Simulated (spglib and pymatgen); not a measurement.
Space group Pm-3m (No. 221); a = 4.7282 Å, b = 4.7282 Å, c = 4.7282 Å, α = 90.00°, β = 90.00°, γ = 90.00°

```csv
atom,site,symmetry,x,y,z
Lu,3c,4/mm.m,0.0000,0.5000,0.5000
Sn,1a,m-3m,0.0000,0.0000,0.0000
C,1b,m-3m,0.5000,0.5000,0.5000
```

In a 2×2×2 supercell of the conventional cell, repeated periodically, the Sn atom at (0.0000, 0.0000, 0.0000) of the first cell is removed; no atom relaxes.

**Question.** What space group results, and how do the sites split?

**Answer.** Cubic, point group m-3m (order 48, from 48), Pearson symbol cP39. (No energy is implied.) Sites in one of the equivalent settings:

Space group Pm-3m (No. 221); a = b = c = 9.456 Å, α = β = γ = 90.00°

```json
[
 {"atom": "Lu", "site": "12i", "symmetry": "m.m2", "x": "0.0000", "y": "0.2500", "z": "0.2500"},
 {"atom": "Lu", "site": "12j", "symmetry": "m.m2", "x": "0.2500", "y": "0.2500", "z": "0.5000"},
 {"atom": "Sn", "site": "3d", "symmetry": "4/mm.m", "x": "0.0000", "y": "0.0000", "z": "0.5000"},
 {"atom": "Sn", "site": "3c", "symmetry": "4/mm.m", "x": "0.0000", "y": "0.5000", "z": "0.5000"},
 {"atom": "Sn", "site": "1b", "symmetry": "m-3m", "x": "0.5000", "y": "0.5000", "z": "0.5000"},
 {"atom": "C", "site": "8g", "symmetry": ".3m", "x": "0.2500", "y": "0.2500", "z": "0.2500"}
]
```

Coordinates from mp-10609 of the Materials Project (computed, not measured). (spglib and pymatgen; tolerance 0.01 Å.)
